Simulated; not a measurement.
Gas-phase reaction in SMILES: C=C/C=C\C + 3 C (CH4) → 2 C=C (C2H4) [ethene] + 2 CC (C2H6) [ethane]

Property: bond separation energy (electronic), in kcal/mol. Set-up: dispersion terms only where a functional's name holds one; LANL2DZ all-electron up to Ne; spin-orbit terms left out; 6-311+G** with 5d; non-relativistic; 6-31G* and kin with 6d, 5d where marked. Ab initio and DFT rows: single points at B3LYP-D3(BJ) geometries.

| level | program | bond separation energy (electronic) (kcal/mol) |
|---|---|---|
| B3LYP/STO-3G | unnamed code | 17.9 |
| B3LYP/3-21G | unnamed code | 16.5 |
| B3LYP/LANL2DZ | unnamed code | 19.7 |
| B3LYP/6-31G | unnamed code | 18.9 |
| B3LYP/6-31G* | unnamed code | 18.3 |
| B3LYP/6-31+G* | unnamed code | 17.1 |
| B3LYP/6-31G** | unnamed code | 18.1 |
| B3LYP/def2-SVP | unnamed code | 17.3 |
| B3LYP/cc-pVDZ | unnamed code | 16.8 |
| B3LYP/6-311+G** | unnamed code | 16.3 |
| B3LYP/def2-TZVPD | unnamed code | 16.5 |

No value to compare with is used here. The 10 habitual levels span 16.3 (B3LYP/6-311+G**) to 19.7 kcal/mol (B3LYP/LANL2DZ); B3LYP/def2-TZVPD gives 16.5.

The sets are all those run for this method; left out are runs that failed, that the program found above a lower state of the same kind, or whose <S^2> lies over 0.5 above the pure value.
